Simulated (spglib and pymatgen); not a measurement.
Film: CeZnGe, P6₃/mmc (No. 194), a = b = 4.2772 Å, c = 16.7990 Å, α = β = 90.00°, γ = 120.00°.

Substrate: Al2O3, R-3c, hexagonal axes (No. 167), a = b = 4.8050 Å, c = 13.1162 Å, α = β = 90.00°, γ = 120.00°; face (110).

### Question
Find a small coincidence cell for low-index faces of CeZnGe on Al2O3 (110), and its misfit.

### Answer
One answer among several that fit: lattice matching after Zur and McGill, cells up to 250 Å², about 3 % in length and 1 % in angle, strain as put on the film; geometry alone, chemistry at the interface ignored.

```csv
film face,film meshes,substrate meshes,area (Å²),side 1 (Å),side 2 (Å),angle (°),strain 1 (%),strain 2 (%)
(001),none,–,–,–,–,–,–,–
(100),3,6,218.3,13.12,16.65,90.0,+2.2,-0.9
(110),none,–,–,–,–,–,–,–
(101),none,–,–,–,–,–,–,–
```

Al2O3: The structure is the DFT-relaxed one (GGA, GGA+U or r2SCAN) of Materials Project entry mp-1143.

Coordinates from mp-19927 of the Materials Project (computed, not measured). By spglib and pymatgen, symprec 0.01 Å.
